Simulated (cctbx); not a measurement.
# Resonant diffraction in TiNb3S8

Space group Cm (no. 8), a = 5.7520 Å, b = 3.3100 Å, c = 25.2130 Å, α = 90.00°, β = 94.26°, γ = 90.00°.

| atom | mult. | x | y | z | Ueq (Å²) |
| --- | --- | --- | --- | --- | --- |
| Nb1 | 2 | 0.4942 | 0 | 0.4995 | 0.0037 |
| Nb2 | 2 | 0.2537 | 0 | 0.7512 | 0.0035 |
| Nb3 | 2 | 0.0028 | 0 | 0.0017 | 0.0037 |
| Ti1 | 2 | 0.2427 | 1/2 | 0.2488 | 0.0035 |
| S1 | 2 | 0.3892 | 0 | 0.1926 | 0.0040 |
| S2 | 2 | 0.1490 | 0 | 0.4388 | 0.0054 |
| S3 | 2 | 0.3890 | 1/2 | 0.6885 | 0.0049 |
| S4 | 2 | 0.1353 | 1/2 | 0.9407 | 0.0041 |
| S5 | 2 | 0.1884 | 0 | 0.5635 | 0.0038 |
| S6 | 2 | 0.4376 | 1/2 | 0.8136 | 0.0062 |
| S7 | 2 | 0.1699 | 1/2 | 0.0641 | 0.0039 |
| S8 | 2 | 0.4285 | 0 | 0.3082 | 0.0060 |

This is a model crystal, built by substitution and not relaxed, with assumed displacement parameters.

Calculated with cctbx: free-atom f′ and f″ from the Sasaki tables, no fine structure; amplitudes in electrons.

How do |F(hkl)| and |F(−h−k−l)| change across the Nb K edge?

```text
E (eV)    f'(Nb)   f''           |F|2 0 2        |F|1 1 3        |F|1 1 0        |F|2 0 4
  18386   -3.03   0.56      190.3/ 188.3     27.3/  27.3     34.6/  34.6     26.1/  26.1
  18736   -3.81   0.55      186.1/ 184.1     25.8/  25.8     33.0/  33.0     24.6/  24.6
  18866   -4.52   0.54      182.4/ 180.4     24.4/  24.4     31.5/  31.5     23.2/  23.2
  18926   -5.19   0.54      178.9/ 176.8     23.1/  23.1     30.1/  30.2     21.9/  21.9
  18956   -5.86   0.53      175.4/ 173.3     21.7/  21.8     28.8/  28.8     20.5/  20.6
  18971   -6.54   0.53      172.0/ 169.7     20.4/  20.4     27.4/  27.4     19.2/  19.2
  18978   -7.12   0.53      169.0/ 166.7     19.3/  19.3     26.2/  26.2     18.0/  18.1
  18982   -7.78   0.53      165.6/ 163.2     18.0/  18.0     24.9/  24.8     16.7/  16.8
  18990   -8.16   3.71      174.3/ 152.9     18.9/  18.0     26.6/  23.4     17.6/  17.0
  18994   -7.34   3.71      178.3/ 157.4     20.4/  19.5     28.1/  25.2     19.1/  18.5
  19001   -6.63   3.71      181.7/ 161.3     21.7/  20.9     29.5/  26.6     20.4/  19.9
  19016   -5.89   3.70      185.2/ 165.4     23.0/  22.3     30.9/  28.2     21.8/  21.3
  19046   -5.16   3.69      188.8/ 169.4     24.4/  23.7     32.2/  29.7     23.1/  22.6
  19136   -4.20   3.66      193.5/ 174.8     26.2/  25.5     34.1/  31.7     24.9/  24.5
  19386   -3.15   3.57      198.5/ 180.8     28.1/  27.5     36.1/  33.9     26.9/  26.5
```

The edge is at 18986 eV. f′ of Nb falls from -4.5 e at 18866 eV to -7.8 e at 4 eV below it, and f″ steps from 0.53 to 3.71 e across it. Over that approach |F| changes by -9 % (2 0 2), -26 % (1 1 3), -21 % (1 1 0) and -28 % (2 0 4): a reflection falls where Nb scatters in phase with the total and rises where it scatters against it; it hardly moves where the Nb term is small or cancels by symmetry or lies in quadrature to the total. The f″ term interferes with the normal scattering with opposite sign for the two Friedel mates. The largest Friedel difference in the scan is 13.1 % of the mean (2 0 2, at 18990 eV).

Measured cost: 0.2 s on 1 thread of Arm Neoverse V2, shared host (cctbx, resonant scattering, TiNb3S8).

[Logs are printed without paths, hosts, clocks, repeated set-up lines and the standing remarks that a program may print on its own settings, such as how far it seeks lower states.]
